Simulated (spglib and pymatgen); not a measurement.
Sr2IrO4: a form to analyse

A powder of Sr$_{2}$IrO$_{4}$ is tetragonal.

Simulated powder pattern, Cu Kα, λ = 1.54184 Å (kinematic, ideal powder, no thermal factors, no anomalous dispersion; the 18 strongest lines at most, above 1 %, up to 2θ = 90°):

| 2θ (°) | I/Imax (%) |
|---|---|
| 14.01 | 43 |
| 23.79 | 20 |
| 31.18 | 100 |
| 32.33 | 60 |
| 35.39 | 6.6 |
| 42.57 | 22 |
| 42.93 | 15 |
| 46.37 | 30 |
| 48.68 | 7.6 |
| 54.75 | 20 |
| 56.94 | 38 |
| 64.76 | 13 |
| 65.03 | 16 |
| 67.67 | 9.3 |
| 76.38 | 8.4 |
| 77.00 | 10 |
| 77.65 | 6.5 |
| 83.56 | 8.0 |

Problem. What lattice and cell parameters give these lines?

Solution. Centring I, a = 3.9160 Å, b = 3.9160 Å, c = 12.6403 Å, α = 90.00°, β = 90.00°, γ = 90.00°. Lines: 14.01° (002), 23.79° (101), 31.18° (103), 32.33° (110), 35.39° (112), 42.57° (105), 42.93° (006), 46.37° (200), 48.68° (202), 54.75° (116), 56.94° (213), 64.76° (215), 65.03° (206), 67.67° (220), 76.38° (303), 77.00° (310), 77.65° (208), 83.56° (226). The structure behind the pattern has space group I4/mmm (No. 139); the lines alone need not fix it.

Structure: Materials Project mp-10254, relaxed with DFT. By spglib and pymatgen, symprec 0.01 Å.
